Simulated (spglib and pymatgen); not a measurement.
Space group P2₁/c (No. 14); a = 5.547 Å, b = 5.730 Å, c = 9.649 Å, α = γ = 90.00°, β = 125.02°

| atom | site | symmetry | x | y | z |
|---|---|---|---|---|---|
| Pr | 4e | 1 | 0.7372 | 0.0550 | 0.2506 |
| Mg | 2a | -1 | 0.0000 | 0.0000 | 0.0000 |
| Ir | 2d | -1 | 0.5000 | 0.0000 | 0.5000 |
| O | 4e | 1 | 0.2518 | 0.2973 | 0.0480 |
| O | 4e | 1 | 0.1611 | 0.9730 | 0.2523 |
| O | 4e | 1 | 0.3503 | 0.7926 | 0.0485 |

Q: List all atoms of the conventional cell.

A: 20 atoms, in fractional coordinates:

| atom | x | y | z |
|---|---|---|---|
| Pr | 0.2628 | 0.5550 | 0.2494 |
| Pr | 0.2628 | 0.9450 | 0.7494 |
| Pr | 0.7372 | 0.0550 | 0.2506 |
| Pr | 0.7372 | 0.4450 | 0.7506 |
| Mg | 0.0000 | 0.0000 | 0.0000 |
| Mg | 0.0000 | 0.5000 | 0.5000 |
| Ir | 0.5000 | 0.0000 | 0.5000 |
| Ir | 0.5000 | 0.5000 | 0.0000 |
| O | 0.2518 | 0.2027 | 0.5480 |
| O | 0.2518 | 0.2973 | 0.0480 |
| O | 0.7482 | 0.7027 | 0.9520 |
| O | 0.7482 | 0.7973 | 0.4520 |
| O | 0.1611 | 0.5270 | 0.7523 |
| O | 0.1611 | 0.9730 | 0.2523 |
| O | 0.8389 | 0.0270 | 0.7477 |
| O | 0.8389 | 0.4730 | 0.2477 |
| O | 0.3503 | 0.7074 | 0.5485 |
| O | 0.3503 | 0.7926 | 0.0485 |
| O | 0.6497 | 0.2074 | 0.9515 |
| O | 0.6497 | 0.2926 | 0.4515 |

The structure is the DFT-relaxed one (GGA, GGA+U or r2SCAN) of Materials Project entry mp-1188397. (spglib and pymatgen; tolerance 0.01 Å.)
